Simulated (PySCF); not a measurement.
Gas-phase reaction: 2 ZrCl₃OH + 4 OH + ZrO₂ = 3 ZrCl₂(OH)₂ + O₂

Method: PySCF energies (xtb for GFN2) plus ideal-gas RRHO corrections (1 bar). S°(298 K) at PBE0/def2-TZVP differs from the NASA 1993 table for ZrO₂ (-6 J/mol/K); whether the harmonic model or the table's entry is off was not settled. † marks an energy on the PBE0/def2-TZVP geometry and frequencies; other levels use their own. MP2 and CCSD(T) freeze the core. Open shells (unrestricted): OH (multiplicity 2, electronic degeneracy 4), O₂ (multiplicity 3); the rest are closed-shell singlets. GFN2 has no spin-polarisation term. Spin-orbit splitting is ignored; it lowers the true energy and changes the entropy of OH. B3LYP is the form with VWN-RPA correlation. Zr: scalar-relativistic def2 core potential, no spin-orbit coupling. ZrCl₃OH, ZrCl₂(OH)₂: computed as isolated molecules; such fragments, hydroxides, amides, oligomers or adducts are transient or little studied in the gas. MP2 isn't extrapolated to the basis-set limit; its ΔH°(298 K) is -1303.7 kJ in def2-SVP and -1275.0 kJ in def2-TZVPP. CCSD(T) isn't extrapolated to the basis-set limit; its ΔH°(298 K) is -1275.2 kJ in def2-SVP and -1246.6 kJ in def2-TZVPP. The harmonic model lacks anharmonicity and excited electronic states, which grow with temperature; levels with a mode under 35 cm⁻¹ are left out. Soft modes under 120 cm⁻¹ make the harmonic entropy rough for ZrCl₃OH, ZrCl₂(OH)₂. Warning, large T1 diagnostic: ZrO₂ (CCSD(T)/def2-SVP†).

```csv
level,"ΔE electronic, kJ","ΔH°(298 K), kJ","ΔS°(298 K), J/K","ΔG°(1400 K), kJ"
B3LYP/def2-TZVP†,-1270,-1241,-391,-720
BLYP/def2-TZVP†,-1260,-1231,-391,-710
CCSD(T)/def2-SVP†,-1305,-1275,-391,-755
GFN2-xTB,-1681,-1659,-343,-1208
M06-2X/def2-TZVP†,-1335,-1305,-391,-785
MP2/def2-SVP†,-1333,-1304,-391,-783
MP2/def2-TZVPP†,-1305,-1275,-391,-754
PBE/def2-SVP,-1404,-1373,-402,-836
PBE0/def2-TZVP,-1288,-1258,-391,-737
LDA/def2-TZVP†,-1553,-1523,-391,-1003
ωB97X-V/def2-TZVP†,-1338,-1309,-391,-788
```
ΔH° is lowest at GFN2-xTB and highest at BLYP/def2-TZVP†. No reference value is set beside these.
